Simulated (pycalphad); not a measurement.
CALPHAD calculation (pycalphad, COST 507 light-alloy database (1999)), 1 atm. The data set is of 1999 and partly superseded. Not assessed as a whole: an extrapolation from subsystems, which can miss ternary compounds. Phase fractions are per mole of atoms. Kinetics are ignored, which matters at the lower temperatures.

### Question
Give the equilibrium state of Al-0.82Cr-0.68Cu-0.53Mg (at.%) at 450 K.

### Answer
FCC_A1, fraction 0.915, with <0.01 Cr, 0.03 Cu, 0.14 Mg at.%; AL13CR2, fraction 0.061, with 13.3 Cr, no Cu, no Mg at.%; SPHASE, fraction 0.016, with no Cr, 25.0 Cu, 25.0 Mg at.%; ALCU_THETA, fraction 0.008, with no Cr, 33.3 Cu, no Mg at.%.

### Question
Give the equilibrium state of Al-0.82Cr-0.68Cu-0.53Mg (at.%) at 570 K.

### Answer
FCC_A1, fraction 0.924, with 0.01 Cr, 0.21 Cu, 0.57 Mg at.%; AL13CR2, fraction 0.061, with 13.3 Cr, no Cu, no Mg at.%; ALCU_THETA, fraction 0.015, with no Cr, 33.1 Cu, no Mg at.%.

Database names, with the compositions (at.%) that they take in these runs: AL13CR2: Al 87 Cr 13; ALCU_THETA: Al 67 Cu 33; SPHASE: Al 50 Cu 25 Mg 25. FCC_A1 is fcc. An entry "none" or "no" means that the model of the phase leaves that element out.
